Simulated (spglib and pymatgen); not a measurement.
KSrDyWO$_{6}$ in F-43m

Space group F-43m (No. 216); a = b = c = 8.381 Å, α = β = γ = 90.00°

```json
[
 {"atom": "K", "site": "4c", "symmetry": "-43m", "x": "0.2500", "y": "0.2500", "z": "0.2500"},
 {"atom": "Sr", "site": "4d", "symmetry": "-43m", "x": "0.7500", "y": "0.7500", "z": "0.7500"},
 {"atom": "Dy", "site": "4a", "symmetry": "-43m", "x": "0.0000", "y": "0.0000", "z": "0.0000"},
 {"atom": "W", "site": "4b", "symmetry": "-43m", "x": "0.5000", "y": "0.5000", "z": "0.5000"},
 {"atom": "O", "site": "24f", "symmetry": "2.mm", "x": "0.0000", "y": "0.0000", "z": "0.2670"}
]
```

Task: Do the factor-group analysis of the Γ-point phonons.

Result: Point group -43m, 10 atoms in the primitive cell, 30 modes. Γ = A1 + E + 2T1 + 7T2. Acoustic: T2. IR active: 6T2. Raman active: A1 + E + 6T2. Silent: 2T1. (Labels as in phonopy's character tables, standard setting.)

Structure: Materials Project mp-1521008, relaxed with DFT. Analysis: spglib and pymatgen, 0.01 Å.
